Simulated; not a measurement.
# Amorphous SiCO: valence band and core levels, part 3 of 7

How wide do site differences make the core lines of amorphous SiCO?

DFT, LDA, plane-wave PAW, scalar-relativistic; PAW set soft_1.

So far. Step 3 (Dynamics at 3500 K): Beyond half the shortest lattice vector, 4.2 Å, g(r) counts periodic images.

### 4. Dynamics at 1925 K

A short run with the thermostat set to 1925 K, starting from rest and too brief to equilibrate, lets it settle further; the cutoff and mesh are cut down, since only a plausible structure is wanted.

Input file input.yaml:

```yaml
crystal:
  lattice:
    - [8.400328157, 0.0, 0.0]
    - [0.0, 8.400328157, 0.0]
    - [0.0, 0.0, 8.400328157]
  atoms:
    - { symbol: Si, position: [0.4278969679, 0.4725205727, 0.1940169792] }
    - { symbol: Si, position: [0.3558071755, 1.0823912008, 0.4075101862] }
    - { symbol: Si, position: [0.6807449153, 0.5361120439, 0.6587504159] }
    - { symbol: Si, position: [0.0182065221, 0.1942033482, 0.7685871865] }
    - { symbol: Si, position: [0.8217664145, -0.0500755767, 0.2464188682] }
    - { symbol: Si, position: [-0.0119908481, 0.0488108682, 0.4995818366] }
    - { symbol: Si, position: [0.6758705243, 0.6690339492, 0.106484754] }
    - { symbol: Si, position: [1.001304951, 0.897952563, 0.7380724164] }
    - { symbol: Si, position: [0.133980151, 0.5460366024, 0.8317811971] }
    - { symbol: Si, position: [0.712844474, 1.1540236791, 0.9414922831] }
    - { symbol: Si, position: [0.6659888334, 0.9351335302, 0.5184328705] }
    - { symbol: Si, position: [0.9724024779, 0.66114837, 0.4490585905] }
    - { symbol: Si, position: [0.4578618746, 0.9789901571, 0.71527046] }
    - { symbol: Si, position: [0.9868945452, 0.7456439974, 0.0973421758] }
    - { symbol: O, position: [0.7047942668, 0.6207769128, 0.3680739373] }
    - { symbol: O, position: [0.2062443223, 1.155298847, -0.1293882702] }
    - { symbol: O, position: [0.298283098, 0.8098109565, 0.6817730192] }
    - { symbol: O, position: [0.2015153416, 1.0928517806, 0.5069926348] }
    - { symbol: O, position: [0.2637311837, 0.325357096, 0.1280331626] }
    - { symbol: O, position: [0.9623947219, 0.073557057, 1.3159792582] }
    - { symbol: O, position: [0.3862521892, 0.9737471881, 0.0737546634] }
    - { symbol: O, position: [0.9064511901, 0.5911573092, 1.0391345408] }
    - { symbol: O, position: [0.5804871624, 0.501306296, 0.0797902288] }
    - { symbol: O, position: [0.8277086027, 1.2343569171, 0.8141775601] }
    - { symbol: O, position: [0.4016243409, 0.2633459321, 0.5122972372] }
    - { symbol: O, position: [0.8482815128, 0.5245545571, 0.5924293518] }
    - { symbol: O, position: [0.8037394264, 1.0932810491, 0.1023779312] }
    - { symbol: O, position: [0.1249420965, 0.3722726803, 0.5221875861] }
    - { symbol: C, position: [0.5116378036, 0.413942397, 0.8027816922] }
    - { symbol: C, position: [0.7279083098, 0.8155379493, 0.8287734341] }
    - { symbol: C, position: [0.6357477495, 0.8354489578, 0.7111095478] }
    - { symbol: C, position: [0.8988573307, -0.1509131601, 0.5440354946] }
    - { symbol: C, position: [0.5805857151, 0.7483144362, 0.360230476] }
    - { symbol: C, position: [0.0869390206, 0.3436454839, 0.6385267669] }
    - { symbol: C, position: [0.4788207414, 0.3662572095, 0.4330442407] }
    - { symbol: C, position: [0.4474135104, 0.9422518508, -0.0549668482] }
    - { symbol: C, position: [0.2526398415, 0.2924925651, -0.0478247626] }
    - { symbol: C, position: [0.5656052258, 0.4727679598, 0.5120676963] }
    - { symbol: C, position: [0.1740858009, 0.6922041419, 0.1250734407] }
    - { symbol: C, position: [0.3757554005, 0.4435314722, -0.1474002776] }
    - { symbol: C, position: [0.2994636759, 0.6784945925, 0.2252948483] }
    - { symbol: C, position: [0.1665179943, 0.7603172378, 0.6997555263] }
kpoints:
  mp_grid: { grid: [1, 1, 1] }
scf:
  occupations: { method: fermi_dirac, width: 0.1 }
  n_extra_bands: 27
hamiltonian:
  xc: lda
  pseudopotentials: { kind: paw, paw: { folder: soft_1 }, xc_functional: pbe }
output:
  forces: true
basis:
  ecutwfc: 320
md:
  timestep: 1.5
  n_steps: 396
  ensemble: nvt_langevin
  temperature: 1925
  seed: 2
```

Run with:

```sh
dft run input.yaml --threads 8 --pin off --max-ram 23552MiB --backend cpu --events-out ev --progress --plain --runs-dir out
```

Numbers of over 12 decimals in the logs are rounded to 6 here.

Output:

```text
[...]
Crystal: 42 atoms, lattice volume = 592.773 Å³
Basis set: ecut = 320 eV, 7809 PW (Γ)
Bands: 125, of which v1, the nominal top of the filled ones, is band 98 counted from 1 (97 counted from 0)
Symmetry: 1 space group operations
k-points: 1
[...]
SCF iter   1: F=—  HF=-19690.917691 eV  |F-HF|=—  |Δ(HF+E_count)|=         —  Δρ=1.24e-1  dr2=2.24e2  ethr=3.10e-3  ⟨swp⟩=8.0  Hψ=661  notcnv=0  defer=1
[...]
SCF iter  14: F=-19650.161346 eV  HF=-19650.161346 eV  |F-HF|=2.30e-8  |Δ(HF+E_count)|=   1.62e-8  Δρ=1.62e-6  dr2=2.94e-8  ethr=2.14e-11  ⟨swp⟩=5.0  Hψ=409  notcnv=0
SCF 1 converged in 14 iterations: F = -19650.161346 eV  dr2 = 2.94e-8
[...]
md step     0: t =     0.00 fs  T =     0.0 K  F+E_penalty+E_count = -19650.16134645 eV  E_kin = 0.000000 eV  (14 SCF iters)
[...]
SCF iter   9: F=-19650.770158 eV  HF=-19650.770158 eV  |F-HF|=1.28e-8  |Δ(HF+E_count)|=   1.94e-8  Δρ=1.43e-6  dr2=1.69e-8  ethr=2.14e-11  ⟨swp⟩=5.0  Hψ=452  notcnv=0
SCF 2 converged in 9 iterations: F = -19650.770158 eV  dr2 = 1.69e-8
[...]
md step     1: t =     1.50 fs  T =   148.6 K  F+E_penalty+E_count = -19650.77015835 eV  E_kin = 0.806907 eV  (9 SCF iters)
[...]
SCF iter  10: F=-19652.148858 eV  HF=-19652.148858 eV  |F-HF|=1.25e-8  |Δ(HF+E_count)|=   1.52e-8  Δρ=1.34e-6  dr2=1.60e-8  ethr=2.14e-11  ⟨swp⟩=5.0  Hψ=435  notcnv=0
SCF 3 converged in 10 iterations: F = -19652.148858 eV  dr2 = 1.60e-8
[...]
md step     2: t =     3.00 fs  T =   450.6 K  F+E_penalty+E_count = -19652.14885829 eV  E_kin = 2.446348 eV  (10 SCF iters)
[... from here on, the SCF cycles and remarks between the steps are left out ...]
md step     3: t =     4.50 fs  T =   737.9 K  F+E_penalty+E_count = -19653.45001967 eV  E_kin = 4.005856 eV  (11 SCF iters)
md step     4: t =     6.00 fs  T =   929.0 K  F+E_penalty+E_count = -19654.31059109 eV  E_kin = 5.043296 eV  (11 SCF iters)
md step     5: t =     7.50 fs  T =  1140.3 K  F+E_penalty+E_count = -19654.93620289 eV  E_kin = 6.190357 eV  (9 SCF iters)
md step     6: t =     9.00 fs  T =  1416.4 K  F+E_penalty+E_count = -19655.75468313 eV  E_kin = 7.689536 eV  (8 SCF iters)
md step     7: t =    10.50 fs  T =  1606.6 K  F+E_penalty+E_count = -19656.84062927 eV  E_kin = 8.722146 eV  (9 SCF iters)
md step     8: t =    12.00 fs  T =  1820.3 K  F+E_penalty+E_count = -19657.81059446 eV  E_kin = 9.882270 eV  (9 SCF iters)
md step     9: t =    13.50 fs  T =  1906.3 K  F+E_penalty+E_count = -19658.37959396 eV  E_kin = 10.349318 eV  (9 SCF iters)
md step    10: t =    15.00 fs  T =  1961.2 K  F+E_penalty+E_count = -19658.68078404 eV  E_kin = 10.647414 eV  (12 SCF iters)
md step    11: t =    16.50 fs  T =  2107.5 K  F+E_penalty+E_count = -19658.96083921 eV  E_kin = 11.441453 eV  (8 SCF iters)
md step    12: t =    18.00 fs  T =  2169.0 K  F+E_penalty+E_count = -19659.20838417 eV  E_kin = 11.775580 eV  (9 SCF iters)
md step    13: t =    19.50 fs  T =  2197.0 K  F+E_penalty+E_count = -19659.52630690 eV  E_kin = 11.927323 eV  (9 SCF iters)
md step    14: t =    21.00 fs  T =  2194.6 K  F+E_penalty+E_count = -19659.94998230 eV  E_kin = 11.914565 eV  (11 SCF iters)
md step    15: t =    22.50 fs  T =  2255.8 K  F+E_penalty+E_count = -19660.07910551 eV  E_kin = 12.246509 eV  (10 SCF iters)
md step    16: t =    24.00 fs  T =  2219.0 K  F+E_penalty+E_count = -19659.61723058 eV  E_kin = 12.046724 eV  (9 SCF iters)
md step    17: t =    25.50 fs  T =  2046.7 K  F+E_penalty+E_count = -19658.62723806 eV  E_kin = 11.111363 eV  (8 SCF iters)
md step    18: t =    27.00 fs  T =  1926.4 K  F+E_penalty+E_count = -19657.80284681 eV  E_kin = 10.458214 eV  (8 SCF iters)
md step    19: t =    28.50 fs  T =  1904.8 K  F+E_penalty+E_count = -19657.96334788 eV  E_kin = 10.341132 eV  (8 SCF iters)
md step    20: t =    30.00 fs  T =  2068.1 K  F+E_penalty+E_count = -19658.82649944 eV  E_kin = 11.227566 eV  (10 SCF iters)
md step    21: t =    31.50 fs  T =  2248.2 K  F+E_penalty+E_count = -19659.49649924 eV  E_kin = 12.205551 eV  (9 SCF iters)
md step    22: t =    33.00 fs  T =  2301.9 K  F+E_penalty+E_count = -19659.61356279 eV  E_kin = 12.496659 eV  (8 SCF iters)
md step    23: t =    34.50 fs  T =  2243.0 K  F+E_penalty+E_count = -19659.27922554 eV  E_kin = 12.177125 eV  (8 SCF iters)
md step    24: t =    36.00 fs  T =  2058.0 K  F+E_penalty+E_count = -19658.80353016 eV  E_kin = 11.172922 eV  (8 SCF iters)
md step    25: t =    37.50 fs  T =  2007.7 K  F+E_penalty+E_count = -19658.85179832 eV  E_kin = 10.899884 eV  (8 SCF iters)
md step    26: t =    39.00 fs  T =  2116.1 K  F+E_penalty+E_count = -19659.76535893 eV  E_kin = 11.488177 eV  (8 SCF iters)
md step    27: t =    40.50 fs  T =  2198.7 K  F+E_penalty+E_count = -19660.72493486 eV  E_kin = 11.936620 eV  (8 SCF iters)
md step    28: t =    42.00 fs  T =  2309.8 K  F+E_penalty+E_count = -19661.16791815 eV  E_kin = 12.539643 eV  (8 SCF iters)
md step    29: t =    43.50 fs  T =  2440.0 K  F+E_penalty+E_count = -19661.44376870 eV  E_kin = 13.246792 eV  (8 SCF iters)
md step    30: t =    45.00 fs  T =  2487.1 K  F+E_penalty+E_count = -19661.57195568 eV  E_kin = 13.502157 eV  (10 SCF iters)
md step    31: t =    46.50 fs  T =  2344.1 K  F+E_penalty+E_count = -19661.25914435 eV  E_kin = 12.725955 eV  (8 SCF iters)
md step    32: t =    48.00 fs  T =  2303.2 K  F+E_penalty+E_count = -19660.75715773 eV  E_kin = 12.503708 eV  (9 SCF iters)
md step    33: t =    49.50 fs  T =  2250.9 K  F+E_penalty+E_count = -19660.56587874 eV  E_kin = 12.219786 eV  (9 SCF iters)
md step    34: t =    51.00 fs  T =  2214.5 K  F+E_penalty+E_count = -19660.57003316 eV  E_kin = 12.022291 eV  (8 SCF iters)
md step    35: t =    52.50 fs  T =  2117.8 K  F+E_penalty+E_count = -19660.42868943 eV  E_kin = 11.497208 eV  (8 SCF iters)
md step    36: t =    54.00 fs  T =  2085.3 K  F+E_penalty+E_count = -19660.28250878 eV  E_kin = 11.320931 eV  (9 SCF iters)
md step    37: t =    55.50 fs  T =  2151.3 K  F+E_penalty+E_count = -19660.44208839 eV  E_kin = 11.679230 eV  (8 SCF iters)
md step    38: t =    57.00 fs  T =  2183.5 K  F+E_penalty+E_count = -19660.80256353 eV  E_kin = 11.853913 eV  (8 SCF iters)
md step    39: t =    58.50 fs  T =  2211.8 K  F+E_penalty+E_count = -19661.03893163 eV  E_kin = 12.007457 eV  (8 SCF iters)
[...]
md step    52: t =    78.00 fs  T =  2243.1 K  F+E_penalty+E_count = -19661.40196120 eV  E_kin = 12.177799 eV  (9 SCF iters)
md step    53: t =    79.50 fs  T =  2104.2 K  F+E_penalty+E_count = -19660.98059893 eV  E_kin = 11.423669 eV  (9 SCF iters)
md step    54: t =    81.00 fs  T =  1930.2 K  F+E_penalty+E_count = -19660.42262834 eV  E_kin = 10.479146 eV  (8 SCF iters)
md step    55: t =    82.50 fs  T =  1792.5 K  F+E_penalty+E_count = -19659.80807913 eV  E_kin = 9.731171 eV  (8 SCF iters)
md step    56: t =    84.00 fs  T =  1726.6 K  F+E_penalty+E_count = -19659.43177942 eV  E_kin = 9.373757 eV  (8 SCF iters)
md step    57: t =    85.50 fs  T =  1707.2 K  F+E_penalty+E_count = -19659.51060872 eV  E_kin = 9.268450 eV  (8 SCF iters)
md step    58: t =    87.00 fs  T =  1756.0 K  F+E_penalty+E_count = -19659.92075955 eV  E_kin = 9.533118 eV  (9 SCF iters)
md step    59: t =    88.50 fs  T =  1812.6 K  F+E_penalty+E_count = -19660.25621426 eV  E_kin = 9.840190 eV  (8 SCF iters)
md step    60: t =    90.00 fs  T =  1890.3 K  F+E_penalty+E_count = -19660.25622559 eV  E_kin = 10.262161 eV  (10 SCF iters)
md step    61: t =    91.50 fs  T =  2052.3 K  F+E_penalty+E_count = -19660.14727673 eV  E_kin = 11.141775 eV  (8 SCF iters)
md step    62: t =    93.00 fs  T =  2133.5 K  F+E_penalty+E_count = -19660.18631830 eV  E_kin = 11.582556 eV  (8 SCF iters)
SCF iter   1: F=—  HF=-19660.001566 eV  |F-HF|=—  |Δ(HF+E_count)|=         —  Δρ=1.89e-3  dr2=2.07e-2  ethr=7.33e-5  ⟨swp⟩=5.0  Hψ=303  notcnv=0  defer=5
[...]
SCF iter   9: F=-19659.995404 eV  HF=-19659.995404 eV  |F-HF|=1.12e-8  |Δ(HF+E_count)|=   9.05e-9  Δρ=1.05e-6  dr2=1.36e-8  ethr=2.14e-11  ⟨swp⟩=4.0  Hψ=399  notcnv=0
SCF 64 converged in 9 iterations: F = -19659.995404 eV  dr2 = 1.36e-8
md step    63: t =    94.50 fs  T =  2108.8 K  F+E_penalty+E_count = -19659.99540368 eV  E_kin = 11.448487 eV  (9 SCF iters)
SCF iter   1: F=—  HF=-19659.587014 eV  |F-HF|=—  |Δ(HF+E_count)|=         —  Δρ=2.46e-3  dr2=2.68e-2  ethr=1.06e-4  ⟨swp⟩=4.0  Hψ=284  notcnv=0  defer=5
[...]
SCF iter   3: F=—  HF=-19659.577840 eV  |F-HF|=—  |Δ(HF+E_count)|=   1.14e-3  Δρ=1.59e-4  dr2=2.55e-4  ethr=1.91e-6  ⟨swp⟩=2.0  Hψ=217  notcnv=0  defer=5
SC
```

Elapsed: 4.9 min, on 8 threads of Arm Neoverse V2, shared host; peak memory 0.45 GiB; 31 min of CPU time.

Rows from the run:

| time (fs) | T (K) | potential (meV/atom) |
| --- | --- | --- |
| 0.0 | 0 | 0.0 |
| 39.0 | 2116 | -228.7 |
| 79.5 | 2104 | -257.6 |
| 118.5 | 1918 | -268.9 |
| 159.0 | 2082 | -364.9 |
| 198.0 | 1924 | -322.0 |
| 237.0 | 1765 | -328.7 |
| 277.5 | 1925 | -304.9 |
| 316.5 | 1888 | -299.1 |
| 357.0 | 2081 | -376.5 |
| 396.0 | 1864 | -429.0 |
| 435.0 | 2270 | -516.2 |
| 475.5 | 1947 | -495.7 |
| 514.5 | 2089 | -509.4 |
| 555.0 | 1681 | -482.1 |
| 594.0 | 1910 | -550.4 |

Mean square displacement at the end: Si 1.2 Å², O 0.96 Å², C 1.5 Å².

The pair distribution g(r) has structure finer than the step of the table below, so its rows give means over 0.25 Å, whole bins alone (the curve runs from 0.0368 to 5.84 Å). Peaks (Å: height): Si–Si 2.389: 2.15, 2.756: 2.26, 3.124: 2.35, 3.565: 2.06; Si–O 1.654: 6.43, 1.801: 4.80, 3.197: 1.36, 4.006: 1.56; Si–C 1.948: 6.36, 2.903: 2.14, 4.520: 1.52, 5.623: 1.51; O–O 2.242: 2.44, 2.609: 2.64, 3.638: 1.86, 4.961: 1.56; O–C 1.139: 2.21, 1.286: 4.20, 2.756: 2.10, 2.977: 2.12.

From the last frames. Pair distribution g(r) against r; means over each step:

| r (Å) | Si–Si | Si–O | Si–C | O–O | O–C |
| --- | --- | --- | --- | --- | --- |
| 0.75 | 0 | 0 | 0 | 0 | 0 |
| 1.00 | 0 | 0 | 0 | 0 | 0.261 |
| 1.25 | 0 | 0 | 0 | 0 | 2.09 |
| 1.50 | 0 | 2.71 | 0.0401 | 0 | 0.915 |
| 1.75 | 0 | 3.91 | 1.95 | 0 | 0.363 |
| 2.00 | 0 | 0.0105 | 3.83 | 0 | 0.0351 |
| 2.25 | 0.257 | 0.230 | 0.936 | 0.759 | 0.403 |
| 2.50 | 1.13 | 0.519 | 0.519 | 1.14 | 0.773 |
| 2.75 | 1.59 | 0.407 | 1.27 | 1.42 | 1.75 |
| 3.00 | 1.44 | 0.940 | 1.28 | 0.751 | 1.48 |
| 3.25 | 1.48 | 1.09 | 0.666 | 1.00 | 1.43 |
| 3.50 | 1.19 | 0.966 | 0.803 | 0.965 | 0.988 |
| 3.75 | 0.492 | 1.04 | 0.756 | 1.32 | 1.12 |
| 4.00 | 1.01 | 1.08 | 1.14 | 1.05 | 1.38 |
| 4.25 | 0.559 | 1.17 | 0.950 | 0.949 | 0.956 |
| 4.50 | 0.890 | 1.33 | 1.12 | 1.05 | 0.631 |
| 4.75 | 1.27 | 1.02 | 0.705 | 0.691 | 0.661 |
| 5.00 | 1.15 | 0.791 | 0.734 | 0.983 | 0.848 |
| 5.25 | 0.725 | 0.996 | 0.923 | 0.854 | 1.03 |
| 5.50 | 0.927 | 1.24 | 0.977 | 1.18 | 0.882 |

Beyond half the shortest lattice vector, 4.2 Å, g(r) counts periodic images.

Numbers from this step:

```
free energy             : -19673.2766 eV
energy at zero smearing : -19673.2149 eV
smearing term TS        : 0.1235 eV
Fermi energy            : 5.254 eV
gap on the k-mesh       : 0.5044 eV
```

(Part 3 of 7 ends here.)

[Logs are printed without paths, hosts, clocks, repeated set-up lines and the standing remarks that a program may print on its own settings, such as how far it seeks lower states.]

[Hosts, paths, dates, database ids (printed as entryN), source tags and the programs' standing remarks are cut or masked in the printed files.]

[Maps of the electrostatic potential energy from the program leave out the sawtooth potential of an applied field or a dipole correction, so their vacuum need not be flat; work functions include it.]
